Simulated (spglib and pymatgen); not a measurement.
## KBaB(PO₄)₂ structure problem

Space group Cc (No. 9); a = 10.3007 Å, b = 10.2930 Å, c = 8.8814 Å, α = γ = 90.00°, β = 124.81°

| atom | site | symmetry | x | y | z |
|---|---|---|---|---|---|
| K | 4a | 1 | 0.1949 | 0.4308 | 0.2499 |
| Ba | 4a | 1 | 0.3096 | 0.1836 | 0.7505 |
| B | 4a | 1 | 0.1248 | 0.1276 | 0.0000 |
| P | 4a | 1 | 0.4485 | 0.1753 | 0.2487 |
| P | 4a | 1 | 0.0493 | 0.0758 | 0.2512 |
| O | 4a | 1 | 0.4735 | 0.0420 | 0.3345 |
| O | 4a | 1 | 0.0350 | 0.6943 | 0.1556 |
| O | 4a | 1 | 0.1133 | 0.2063 | 0.3492 |
| O | 4a | 1 | 0.3731 | 0.5623 | 0.1607 |
| O | 4a | 1 | 0.4893 | 0.2860 | 0.3933 |
| O | 4a | 1 | 0.2667 | 0.2090 | 0.1052 |
| O | 4a | 1 | 0.1523 | 0.0391 | 0.8901 |
| O | 4a | 1 | 0.0947 | 0.0442 | 0.1111 |

Task: List the spots of the zero-order Laue zone for the beam along [101].

Result: one of each Friedel pair, out to 0.50 1/Å (kinematic intensities, thin crystal, no double diffraction; above 0.5 % of the strongest):

```json
[
 {"hkl": "1 1 -1", "g (1/Å)": "0.154", "d (Å)": "6.494", "I (%)": "17"},
 {"hkl": "1 -1 -1", "g (1/Å)": "0.154", "d (Å)": "6.494", "I (%)": "17"},
 {"hkl": "020", "g (1/Å)": "0.194", "d (Å)": "5.147", "I (%)": "26"},
 {"hkl": "2 0 -2", "g (1/Å)": "0.239", "d (Å)": "4.185", "I (%)": "100"},
 {"hkl": "2 2 -2", "g (1/Å)": "0.308", "d (Å)": "3.247", "I (%)": "75"},
 {"hkl": "2 -2 -2", "g (1/Å)": "0.308", "d (Å)": "3.247", "I (%)": "75"},
 {"hkl": "1 3 -1", "g (1/Å)": "0.315", "d (Å)": "3.175", "I (%)": "94"},
 {"hkl": "1 -3 -1", "g (1/Å)": "0.315", "d (Å)": "3.175", "I (%)": "94"},
 {"hkl": "3 1 -3", "g (1/Å)": "0.371", "d (Å)": "2.693", "I (%)": "69"},
 {"hkl": "3 -1 -3", "g (1/Å)": "0.371", "d (Å)": "2.693", "I (%)": "69"},
 {"hkl": "3 3 -3", "g (1/Å)": "0.462", "d (Å)": "2.165", "I (%)": "5.9"},
 {"hkl": "3 -3 -3", "g (1/Å)": "0.462", "d (Å)": "2.165", "I (%)": "5.9"},
 {"hkl": "4 0 -4", "g (1/Å)": "0.478", "d (Å)": "2.093", "I (%)": "6.1"},
 {"hkl": "1 5 -1", "g (1/Å)": "0.500", "d (Å)": "1.999", "I (%)": "53"},
 {"hkl": "1 -5 -1", "g (1/Å)": "0.500", "d (Å)": "1.999", "I (%)": "53"}
]
```

The structure is the DFT-relaxed one (GGA, GGA+U or r2SCAN) of Materials Project entry mp-1223526. Worked out with spglib and pymatgen to 0.01 Å.
